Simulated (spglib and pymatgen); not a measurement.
**Ho3Tl5: one structure**

Input:

```
Ho3Tl5
1.0
    5.14400    -3.95983     0.00000
    5.14400     3.95983     0.00000
    0.00000     0.00000    10.59385
Ho Tl
6 10
Direct
  0.38665   0.61335   0.25000
  0.61335   0.38665   0.75000
  0.79293   0.79293   0.50000
  0.20707   0.20707   0.50000
  0.20707   0.20707   0.00000
  0.79293   0.79293   0.00000
  0.00031   0.99969   0.25000
  0.99969   0.00031   0.75000
  0.70024   0.29976   0.04257
  0.29976   0.70024   0.95743
  0.29976   0.70024   0.54257
  0.70024   0.29976   0.45743
  0.48519   0.05883   0.25000
  0.51481   0.94117   0.75000
  0.05883   0.48519   0.75000
  0.94117   0.51481   0.25000
```

Problem. Determine the space group and list the independent atoms.

Solution. Orthorhombic, point group mmm, Pearson symbol oS32; the primitive cell holds 16 atoms. Sites, in one of the equivalent choices of origin:

Space group Cmcm (No. 63); a = 10.2880 Å, b = 7.9197 Å, c = 10.5938 Å, α = β = γ = 90.00°

```json
[
 {"atom": "Ho", "site": "4c", "symmetry": "m2m", "x": "0.0000", "y": "0.6133", "z": "0.2500"},
 {"atom": "Ho", "site": "8e", "symmetry": "2..", "x": "0.2071", "y": "0.0000", "z": "0.0000"},
 {"atom": "Tl", "site": "4c", "symmetry": "m2m", "x": "0.0000", "y": "0.0003", "z": "0.7500"},
 {"atom": "Tl", "site": "8f", "symmetry": "m..", "x": "0.0000", "y": "0.2998", "z": "0.0426"},
 {"atom": "Tl", "site": "8g", "symmetry": "..m", "x": "0.2280", "y": "0.2868", "z": "0.2500"}
]
```

Structure: Materials Project mp-1188242, relaxed with DFT. (spglib and pymatgen; tolerance 0.01 Å.)
